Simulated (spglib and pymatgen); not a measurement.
A powder of Tm4CdNi is cubic.

Simulated powder pattern, Ag Kα, λ = 0.560885 Å (kinematic, ideal powder, no thermal factors, no anomalous dispersion; the 18 strongest lines at most, above 1 %, up to 2θ = 30°):

| 2θ (°) | I/Imax (%) |
|---|---|
| 10.61 | 34 |
| 11.92 | 59 |
| 12.65 | 100 |
| 13.78 | 28 |
| 14.41 | 4.7 |
| 17.42 | 7.0 |
| 18.75 | 8.9 |
| 19.99 | 16 |
| 20.73 | 61 |
| 21.16 | 15 |
| 23.34 | 3.4 |
| 24.36 | 20 |
| 24.98 | 9.8 |
| 25.34 | 9.2 |
| 26.40 | 3.2 |
| 28.95 | 6.9 |
| 29.48 | 11 |
| 29.79 | 18 |

Q: What lattice and cell parameters give these lines?

A: Centring F, a = b = c = 13.226 Å, α = β = γ = 90.00°. Lines: 10.61° (331), 11.92° (422), 12.65° (511)+(333), 13.78° (440), 14.41° (531), 17.42° (551)+(711), 18.75° (731)+(553), 19.99° (733), 20.73° (660)+(822), 21.16° (555)+(751), 23.34° (931), 24.36° (933)+(755), 24.98° (10 2 0)+(862), 25.34° (951)+(773), 26.40° (10 4 0)+(864), 28.95° (973)+(11 3 3), 29.48° (884)+(12 0 0), 29.79° (11 5 1)+(777). The structure behind the pattern has space group F-43m (No. 216); the lines alone need not fix it.

Coordinates from mp-1207915 of the Materials Project (computed, not measured). Analysis: spglib and pymatgen, 0.01 Å.
